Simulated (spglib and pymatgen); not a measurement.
Space group P6₃/mmc (No. 194); a = b = 6.954 Å, c = 5.223 Å, α = β = 90.00°, γ = 120.00°

```csv
atom,site,symmetry,x,y,z
Sr,2c,-6m2,0.3333,0.6667,0.2500
Hg,6h,mm2,0.3123,0.1561,0.2500
```

Q: List the strongest reflections for Co Kα radiation (λ = 1.79026 Å).

A: Simulated powder pattern, Co Kα, λ = 1.79026 Å (kinematic, ideal powder, no thermal factors, no anomalous dispersion; the 30 strongest lines at most, above 1 %, up to 2θ = 90°):

| 2θ (°) | I/Imax (%) | hkl |
|---|---|---|
| 17.10 | 11 | (1 0 -1 0) |
| 26.22 | 4.1 | (1 0 -1 1) |
| 29.84 | 3.3 | (1 1 -2 0) |
| 34.59 | 25 | (2 0 -2 0) |
| 40.09 | 23 | (0002) |
| 40.14 | 100 | (2 0 -2 1) |
| 43.88 | 2.4 | (1 0 -1 2) |
| 50.77 | 1.7 | (1 1 -2 2) |
| 50.81 | 6.4 | (2 1 -3 1) |
| 53.96 | 15 | (2 0 -2 2) |
| 57.07 | 2.6 | (3 0 -3 1) |
| 61.98 | 18 | (2 2 -4 0) |
| 72.87 | 19 | (2 0 -2 3) |
| 72.96 | 2.9 | (4 0 -4 0) |
| 76.42 | 21 | (2 2 -4 2) |
| 76.45 | 15 | (4 0 -4 1) |
| 80.68 | 1.9 | (2 1 -3 3) |
| 80.77 | 2.4 | (3 2 -5 0) |
| 86.55 | 2.9 | (0004) |
| 86.67 | 3.9 | (4 0 -4 2) |
| 89.24 | 1.6 | (4 1 -5 1) |

Structure: Materials Project mp-1080552, relaxed with DFT. (spglib and pymatgen; tolerance 0.01 Å.)
